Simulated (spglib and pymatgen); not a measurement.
```
CELL_PARAMETERS angstrom
      8.98653    -1.77180     0.00000
      8.98653     1.77180     0.00000
     -7.80599     0.00000     9.27202
ATOMIC_POSITIONS crystal
  Sc 0.83927 0.83927 0.32726
  Sc 0.16073 0.16073 0.67274
  Sc 0.48848 0.48848 0.61353
  Sc 0.51152 0.51152 0.38647
  Sc 0.00000 0.00000 0.00000
  C  0.00000 0.00000 0.50000
  Cl 0.02778 0.02778 0.23438
  Cl 0.97222 0.97222 0.76562
  Cl 0.32815 0.32815 0.16553
  Cl 0.67185 0.67185 0.83447
  Cl 0.69953 0.69953 0.56503
  Cl 0.30047 0.30047 0.43497
  Cl 0.36914 0.36914 0.89645
  Cl 0.63086 0.63086 0.10355
```

Task: Give the reciprocal lattice vectors (with 2π) and the volume of the Brillouin zone.

Result: rows in 1/Å:
```
 0.3496  -1.7731   0.2943
 0.3496   1.7731   0.2943
 0.0000   0.0000   0.6777
```

Zone volume 0.8401 Å⁻³.

Task: How many irreducible k-points remain of a Γ-centred 13×13×5 mesh, with time reversal?

Result: 231 of 845.

Coordinates from mp-31024 of the Materials Project (computed, not measured). (spglib and pymatgen; tolerance 0.01 Å.)
